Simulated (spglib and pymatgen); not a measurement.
**Tb(SiAu)$_{2}$ in I4/mmm**

Space group I4/mmm (No. 139); a = b = 4.244 Å, c = 10.188 Å, α = β = γ = 90.00°

| atom | site | symmetry | x | y | z |
|---|---|---|---|---|---|
| Tb | 2a | 4/mmm | 0.0000 | 0.0000 | 0.0000 |
| Si | 4e | 4mm | 0.0000 | 0.0000 | 0.3879 |
| Au | 4d | -4m2 | 0.0000 | 0.5000 | 0.2500 |

Question: List all atoms of the conventional cell.

Answer: 10 atoms, in fractional coordinates:

```json
[
 {"atom": "Tb", "x": "0.0000", "y": "0.0000", "z": "0.0000"},
 {"atom": "Tb", "x": "0.5000", "y": "0.5000", "z": "0.5000"},
 {"atom": "Si", "x": "0.0000", "y": "0.0000", "z": "0.3879"},
 {"atom": "Si", "x": "0.0000", "y": "0.0000", "z": "0.6121"},
 {"atom": "Si", "x": "0.5000", "y": "0.5000", "z": "0.1121"},
 {"atom": "Si", "x": "0.5000", "y": "0.5000", "z": "0.8879"},
 {"atom": "Au", "x": "0.0000", "y": "0.5000", "z": "0.2500"},
 {"atom": "Au", "x": "0.0000", "y": "0.5000", "z": "0.7500"},
 {"atom": "Au", "x": "0.5000", "y": "0.0000", "z": "0.2500"},
 {"atom": "Au", "x": "0.5000", "y": "0.0000", "z": "0.7500"}
]
```

Coordinates from mp-569577 of the Materials Project (computed, not measured). Analysis: spglib and pymatgen, 0.01 Å.
